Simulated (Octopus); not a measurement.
MgTe (P63mc, No. 186): conduction levels under hydrostatic strain

MgTe (P63mc, No. 186):
```
CELL_PARAMETERS angstrom
      4.59020     0.00000     0.00000
     -2.29510     3.97523     0.00000
      0.00000     0.00000     7.43781
ATOMIC_POSITIONS crystal
  Mg 0.33333 0.66667 0.99599
  Mg 0.66667 0.33333 0.49599
  Te 0.33333 0.66667 0.37401
  Te 0.66667 0.33333 0.87401
```
The cell is a database entry, not relaxed again.

All numbers are Octopus results at the level LDA (grid spacing about 0.16 Å, Γ-centred 4×4×4 k-mesh, Fermi-Dirac smearing of 0.01 eV, no spin polarisation; PseudoDojo 0.4 LDA potentials), not measurements. Spin-orbit coupling is left out. The cell is scaled uniformly. Fractional coordinates stay fixed. Energies of the lowest empty band count from each cell's highest valence level among the special points, at Γ; they are Kohn-Sham values at fixed points of the zone.

```json
[
 {"scale of the cell": "0.955", "ln(V/V₀)": "-0.1381", "Γ (eV)": "2.822", "M (eV)": "2.948", "L (eV)": "3.124"},
 {"scale of the cell": "0.965", "ln(V/V₀)": "-0.1069", "Γ (eV)": "2.670", "M (eV)": "2.967", "L (eV)": "3.117"},
 {"scale of the cell": "0.975", "ln(V/V₀)": "-0.0760", "Γ (eV)": "2.523", "M (eV)": "2.983", "L (eV)": "3.106"},
 {"scale of the cell": "0.985", "ln(V/V₀)": "-0.0453", "Γ (eV)": "?", "M (eV)": "?", "L (eV)": "?"},
 {"scale of the cell": "0.995", "ln(V/V₀)": "-0.0150", "Γ (eV)": "2.245", "M (eV)": "3.004", "L (eV)": "3.073"},
 {"scale of the cell": "1.000", "ln(V/V₀)": "0.0000", "Γ (eV)": "2.179", "M (eV)": "3.007", "L (eV)": "3.063"},
 {"scale of the cell": "1.010", "ln(V/V₀)": "0.0299", "Γ (eV)": "2.050", "M (eV)": "3.010", "L (eV)": "3.040"}
]
```

V₀ is the volume of the database cell.

### Question
Fit each column by a quadratic in ln V through the rows shown. Give the volume deformation potentials dE/d ln V at the withheld row, and predict that row.

### Answer
Fits: Γ: 2.179 −4.37 x +2.1 x²; M: 3.007 +0.18 x −1.8 x²; L: 3.063 −0.71 x −2.0 x², with x = ln(V/V₀). At x = -0.0453 the slopes are −4.6 eV (Γ), +0.3 eV (M), −0.5 eV (L). Predicted against computed: 2.381 against 2.381 eV, 2.995 against 2.995 eV, 3.091 against 3.091 eV.

The lowest of these levels is that at Γ in all rows.
